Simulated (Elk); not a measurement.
# A series of runs on NiBi (P6_3/mmc, 4 atoms in the cell)

```yaml
crystal:
  lattice:
    - [3.59130, 0.00000, 0.00000]
    - [-1.79565, 3.11016, 0.00000]
    - [0.00000, 0.00000, 7.24703]
  atoms:
    - { symbol: Ni, position: [0.33333, 0.66667, 0.25000] }
    - { symbol: Ni, position: [0.66667, 0.33333, 0.75000] }
    - { symbol: Bi, position: [0.00000, 0.00000, 0.00000] }
    - { symbol: Bi, position: [0.00000, 0.00000, 0.50000] }
```

Base run A: Elk with LDA (PW92), all-electron FP-LAPW, Elk's shipped species files, default APW+lo basis, self-consistent single point.

Its settings: stype = 1; swidth = 0.00183747 Ha; ngridk = 5 5 3; rmtscf = 0.94; maxscl = 100.

The starting cell comes from a database of computed structures (which also holds hypothetical and non-ambient phases and stackings), without a prior relaxation at this level. Spin polarisation is off. Values depend on the basis (sphere radii, cutoffs, local orbitals), which need not be converged. Without a gap this mesh is coarse (it stands for a supercell whose shortest vector is 18 Å).

ΔE is the total energy (no entropy term) per atom less that of run A. 

Runs:
- B: swidth = 7.34986e-05 Ha
- C: swidth = 0.000367493 Ha
- D: swidth = 0.000918733 Ha
- E: swidth = 0.00367493 Ha
- F: swidth = 0.0055124 Ha
- G: swidth = 0.00734986 Ha
- H: swidth = 0.0110248 Ha
- I: swidth = 0.0183747 Ha
- J: swidth = 0.0293995 Ha

What does run H change against A?

The total energy goes up by 3.4 meV/atom.

What does run J change against A?

The total energy falls by 61.0 meV/atom.

What does run I change against A?

The total energy drops by 15.6 meV/atom.

```csv
run,ΔE (meV/atom)
A,0.00
B,0.09
C,0.10
D,0.75
E,-0.70
F,-0.44
G,0.94
H,3.4
I,-15.6
J,-61.0
```
